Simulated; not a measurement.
Planning a run of the program on Diamond (Fd-3m, 2 atoms a cell). The input:

```yaml
crystal:
  lattice:
    - [0.0, 1.78337, 1.78337]
    - [1.78337, 0.0, 1.78337]
    - [1.78337, 1.78337, 0.0]
  atoms:
    - { symbol: C, position: [0.0, 0.0, 0.0] }
    - { symbol: C, position: [0.25, 0.25, 0.25] }
kpoints:
  mp_grid: { grid: [8, 8, 8] }
hamiltonian:
  xc: pbe
  pseudopotentials: { kind: paw, paw: { folder: soft_1 } }
scf:
  occupations: { method: fixed }
gw:
  n_empty_bands: 33
  ecut_chi: 120
  qp_bands: [v2, c2]
  qp_kpoints: band_edges
  screening: { model: godby_needs }
```

```sh
dft run input.yaml --threads 3 --pin off --max-ram 92160MiB --backend cuda --events-out ev --progress --plain --runs-dir out --devices 1 --max-vram 13GiB
```

Question: Estimate wall time and host memory on 1 × NVIDIA H100 80GB HBM3 (shared by 6 runs) with 3 threads of AMD EPYC 7R13 (Zen 3), shared host.

It took 19 s; on shared hardware allow 9.4 s to 38 s. Peak host memory was 0.93 GiB. The sizes that set the cost: 229 plane waves a state, 29 irreducible k points, 37 bands summed, 27 plane waves in the screening and 5 SCF cycles.

The screening grows as filled bands × empty bands × pairs of k points, times the square of the screening basis for the matrix.

[Paths, hosts, dates, memory and timing lines, banners, echoed tables and standing remarks are left out of the program output.]

[Logs are printed without paths, hosts, clocks, repeated set-up lines and the standing remarks that a program may print on its own settings, such as how far it seeks lower states.]

[Runs of the session that timed out or met a known fault of the program may be left out.]

[Cells called generated may have been cut or substituted from an entry of the Crystallography Open Database or the Materials Project.]

[Hosts, paths, dates, database ids (printed as entryN), source tags and the programs' standing remarks are cut or masked in the printed files.]
